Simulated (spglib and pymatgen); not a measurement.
**TbB4Os: a form to analyse**

```yaml
crystal:
  lattice:
    - [5.97116, 0.00000, 0.00000]
    - [0.00000, 11.55208, 0.00000]
    - [0.00000, 0.00000, 3.57333]
  atoms:
    - { symbol: Tb, position: [0.62790, 0.34982, 0.00000] }
    - { symbol: Tb, position: [0.37210, 0.65018, 0.00000] }
    - { symbol: Tb, position: [0.12790, 0.15018, 0.00000] }
    - { symbol: Tb, position: [0.87210, 0.84982, 0.00000] }
    - { symbol: B, position: [0.78808, 0.18545, 0.50000] }
    - { symbol: B, position: [0.21192, 0.81455, 0.50000] }
    - { symbol: B, position: [0.28808, 0.31455, 0.50000] }
    - { symbol: B, position: [0.71192, 0.68545, 0.50000] }
    - { symbol: B, position: [0.86287, 0.03013, 0.50000] }
    - { symbol: B, position: [0.13713, 0.96987, 0.50000] }
    - { symbol: B, position: [0.36287, 0.46987, 0.50000] }
    - { symbol: B, position: [0.63713, 0.53013, 0.50000] }
    - { symbol: B, position: [0.88791, 0.45354, 0.50000] }
    - { symbol: B, position: [0.11209, 0.54646, 0.50000] }
    - { symbol: B, position: [0.38791, 0.04646, 0.50000] }
    - { symbol: B, position: [0.61209, 0.95354, 0.50000] }
    - { symbol: B, position: [0.97482, 0.30919, 0.50000] }
    - { symbol: B, position: [0.02518, 0.69081, 0.50000] }
    - { symbol: B, position: [0.47482, 0.19081, 0.50000] }
    - { symbol: B, position: [0.52518, 0.80919, 0.50000] }
    - { symbol: Os, position: [0.64079, 0.09343, 0.00000] }
    - { symbol: Os, position: [0.35921, 0.90657, 0.00000] }
    - { symbol: Os, position: [0.14079, 0.40657, 0.00000] }
    - { symbol: Os, position: [0.85921, 0.59343, 0.00000] }
```

**Question.** Give the reciprocal lattice vectors (with 2π) and the volume of the Brillouin zone.

**Answer.** rows in 1/Å:
```
1.0523  0.0000  0.0000
0.0000  0.5439  0.0000
0.0000  0.0000  1.7584
```

Zone volume 1.006 Å⁻³.

**Question.** How many irreducible k-points remain of a Γ-centred 4×2×6 mesh, with time reversal?

**Answer.** 24 of 48.

The structure is the DFT-relaxed one (GGA, GGA+U or r2SCAN) of Materials Project entry mp-1192125. Worked out with spglib and pymatgen to 0.01 Å.
